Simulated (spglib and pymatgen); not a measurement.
Simulated powder pattern, Fe Kα, λ = 1.93735 Å (kinematic, ideal powder, no thermal factors, no anomalous dispersion; the 14 strongest lines at most, above 1 %, up to 2θ = 90°):

```json
[
 {"2θ (°)": "22.43", "I/Imax (%)": "23"},
 {"2θ (°)": "28.66", "I/Imax (%)": "51"},
 {"2θ (°)": "37.56", "I/Imax (%)": "63"},
 {"2θ (°)": "43.44", "I/Imax (%)": "100"},
 {"2θ (°)": "44.19", "I/Imax (%)": "42"},
 {"2θ (°)": "54.16", "I/Imax (%)": "43"},
 {"2θ (°)": "59.35", "I/Imax (%)": "8.4"},
 {"2θ (°)": "60.66", "I/Imax (%)": "11"},
 {"2θ (°)": "62.42", "I/Imax (%)": "13"},
 {"2θ (°)": "64.95", "I/Imax (%)": "18"},
 {"2θ (°)": "71.84", "I/Imax (%)": "49"},
 {"2θ (°)": "80.16", "I/Imax (%)": "15"},
 {"2θ (°)": "83.59", "I/Imax (%)": "18"},
 {"2θ (°)": "89.49", "I/Imax (%)": "17"}
]
```

Question: To which candidate does the pattern belong?
A) EuGaSi, P-6m2 (No. 187), a = b = 4.1470 Å, c = 4.4857 Å, α = β = 90.00°, γ = 120.00°
B) EuSi3Rh, I4mm (No. 107), a = b = 4.2108 Å, c = 9.8850 Å, α = β = γ = 90.00°
C) SmSi3Ir, I4mm (No. 107), a = b = 4.2188 Å, c = 9.8026 Å, α = β = γ = 90.00°
D) EuSi3Ir, I4mm (No. 107), a = b = 4.2555 Å, c = 9.9599 Å, α = β = γ = 90.00°

Answer: D, EuSi3Ir, I4mm (No. 107), a = b = 4.2555 Å, c = 9.9599 Å, α = β = γ = 90.00°

Other candidates: SmSi3Ir, DFT-relaxed, Materials Project mp-1068639; EuSi3Rh, DFT-relaxed, Materials Project mp-1068807; EuGaSi, DFT-relaxed, Materials Project mp-1225124.

The structure is the DFT-relaxed one (GGA, GGA+U or r2SCAN) of Materials Project entry mp-1069707. Worked out with spglib and pymatgen to 0.01 Å.
